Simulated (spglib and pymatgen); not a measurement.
YbBeF₄ in P2₁/c

Space group P2₁/c (No. 14); a = 6.2354 Å, b = 6.7076 Å, c = 7.8143 Å, α = 90.00°, β = 126.08°, γ = 90.00°

```tsv
atom	site	symmetry	x	y	z
Yb	4e	1	0.1844	0.8470	0.2795
Be	4e	1	0.3110	0.3382	0.1985
F	4e	1	0.1779	0.5002	0.2501
F	4e	1	0.1141	0.1578	0.1114
F	4e	1	0.3411	0.3976	0.0208
F	4e	1	0.6017	0.2868	0.3822
```

**Question.** Expand the sites to the full conventional cell.

**Answer.** 24 atoms, in fractional coordinates:

```
atom       x       y       z
----  ------  ------  ------
Yb    0.1844  0.6530  0.7795
Yb    0.1844  0.8470  0.2795
Yb    0.8156  0.1530  0.7205
Yb    0.8156  0.3470  0.2205
Be    0.3110  0.1618  0.6985
Be    0.3110  0.3382  0.1985
Be    0.6890  0.6618  0.8015
Be    0.6890  0.8382  0.3015
F     0.1779  0.5002  0.2500
F     0.1779  0.9998  0.7500
F     0.8221  0.0002  0.2500
F     0.8221  0.4998  0.7500
F     0.1141  0.1578  0.1114
F     0.1141  0.3422  0.6114
F     0.8859  0.6578  0.3886
F     0.8859  0.8422  0.8886
F     0.3411  0.1024  0.5208
F     0.3411  0.3976  0.0208
F     0.6589  0.6024  0.9792
F     0.6589  0.8976  0.4792
F     0.3983  0.7132  0.6178
F     0.3983  0.7868  0.1178
F     0.6017  0.2132  0.8822
F     0.6017  0.2868  0.3822
```

The structure is the DFT-relaxed one (GGA, GGA+U or r2SCAN) of Materials Project entry mp-1205303. (spglib and pymatgen; tolerance 0.01 Å.)
